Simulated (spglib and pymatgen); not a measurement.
An unreduced description of a crystal follows.

```cif
data_F18Ga3Li3Mn3
_chemical_formula_sum 'F18 Ga3 Li3 Mn3'
_space_group_name_H-M_alt 'P 1'
_space_group_IT_number 1
_cell_length_a 15.27271
_cell_length_b 8.81770
_cell_length_c 4.79596
_cell_angle_alpha 90.000
_cell_angle_beta 90.000
_cell_angle_gamma 150.000
loop_
_space_group_symop_operation_xyz
  'x, y, z'
loop_
_atom_site_label
_atom_site_type_symbol
_atom_site_fract_x
_atom_site_fract_y
_atom_site_fract_z
_atom_site_occupancy
F1 F 0.58783 0.17176 0.94023 1
F2 F 0.70029 0.83976 0.44424 1
F3 F 0.03503 0.84256 0.50403 1
F4 F 0.02159 0.17318 0.44424 1
F5 F 0.26795 0.54132 0.94023 1
F6 F 0.26490 0.88436 0.95099 1
F7 F 0.93697 0.52395 0.95099 1
F8 F 0.92257 0.17318 0.00002 1
F9 F 0.23242 0.14733 0.95099 1
F10 F 0.04435 0.54132 0.50403 1
F11 F 0.91045 0.83976 0.00002 1
F12 F 0.60127 0.54270 0.00002 1
F13 F 0.35491 0.17176 0.50403 1
F14 F 0.57851 0.84256 0.94023 1
F15 F 0.71241 0.54270 0.44424 1
F16 F 0.68589 0.14733 0.49327 1
F17 F 0.35796 0.52395 0.49327 1
F18 F 0.39044 0.88436 0.49327 1
Ga1 Ga 0.47810 0.85188 0.71907 1
Ga2 Ga 0.14477 0.85188 0.72519 1
Ga3 Ga 0.81143 0.85188 0.22213 1
Li1 Li 0.10985 0.15030 0.72213 1
Li2 Li 0.51301 0.25504 0.72213 1
Li3 Li 0.81143 0.15030 0.72213 1
Mn1 Mn 0.17201 0.57304 0.22213 1
Mn2 Mn 0.81143 0.49130 0.22213 1
Mn3 Mn 0.45085 0.49130 0.22213 1
```

Problem. What is the symmetry of this crystal? Give space group, standard cell and sites.

Solution. Trigonal, point group 32, Pearson symbol hP27; the primitive cell holds 27 atoms. Sites, in one of the equivalent choices of origin:

Space group P321 (No. 150); a = b = 8.818 Å, c = 4.796 Å, α = β = 90.00°, γ = 120.00°

```csv
atom,site,symmetry,x,y,z
Li,3f,.2.,0.7016,0.7016,0.5000
Mn,3e,.2.,0.0000,0.6394,0.0000
Ga,1a,32.,0.0000,0.0000,0.0000
Ga,2d,3..,0.6667,0.3333,0.4969
F,6g,1,0.2102,0.1111,0.2221
F,6g,1,0.5465,0.1255,0.2711
F,6g,1,0.2329,0.4565,0.2819
```

Coordinates from mp-504460 of the Materials Project (computed, not measured). Worked out with spglib and pymatgen to 0.01 Å.
